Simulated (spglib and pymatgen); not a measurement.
Space group P-6m2 (No. 187); a = b = 2.749 Å, c = 4.440 Å, α = β = 90.00°, γ = 120.00°

```json
[
 {"atom": "Tc", "site": "1e", "symmetry": "-6m2", "x": "0.6667", "y": "0.3333", "z": "0.0000"},
 {"atom": "Re", "site": "1b", "symmetry": "-6m2", "x": "0.0000", "y": "0.0000", "z": "0.5000"}
]
```

In a 2×2×2 supercell of the conventional cell, repeated periodically, the Tc atom at (0.6667, 0.3333, 0.0000) of the first cell is removed; no atom relaxes.

Problem. Give the symmetry of the changed crystal and its independent sites.

Solution. Hexagonal, point group -6m2 (order 12, from 12), Pearson symbol hP15. Geometry alone; nothing is said of energy. Sites in one of the equivalent settings:

Space group P-6m2 (No. 187); a = b = 5.499 Å, c = 8.881 Å, α = β = 90.00°, γ = 120.00°

| atom | site | symmetry | x | y | z |
|---|---|---|---|---|---|
| Tc | 1b | -6m2 | 0.0000 | 0.0000 | 0.5000 |
| Tc | 3j | mm2 | 0.0000 | 0.5000 | 0.0000 |
| Tc | 3k | mm2 | 0.5000 | 0.5000 | 0.5000 |
| Re | 6n | .m. | 0.1667 | 0.3333 | 0.2500 |
| Re | 2i | 3m. | 0.6667 | 0.3333 | 0.2500 |

Structure: Materials Project mp-1186915, relaxed with DFT. By spglib and pymatgen, symprec 0.01 Å.
